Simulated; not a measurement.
The gradient vanishes at this geometry of C2Si2 (point group D2h).

```xyz
4

Si     0.5729    -0.9922     0.0000
C      1.2811     0.7396     0.0000
Si    -0.5729     0.9922     0.0000
C     -1.2811    -0.7396     0.0000
```
Charge 0, spin multiplicity 1.

Is this stationary point a minimum or a saddle point for B3LYP (VWN5)-D3(BJ)/def2-TZVP, restricted? Give the evidence from the Hessian.

First-order saddle, 232i cm⁻¹. Vibrational wavenumbers (cm⁻¹): 232i, 514, 552, 610, 666, 763. The lowest imaginary mode moves mainly C2, C4. Stepping along it and relaxing lowers the energy by 2.14 kcal/mol: the network is kept, and the end is three-dimensional, 5 bonds (2 C with 2 neighbours, 2 Si with 3 neighbours) (that point against this one: another conformation, C–Si–Si–C torsions 153° against 180°), and the point group is then C2v (minimum). The finite-difference Hessian keeps the D3 coordination weights fixed. Another start of this set ends 81.9 kcal/mol lower than the final point ([Si]1=C2[Si]=C12; D2h). The multiplicity was held at 1; other spin states were not compared, and one may lie lower.
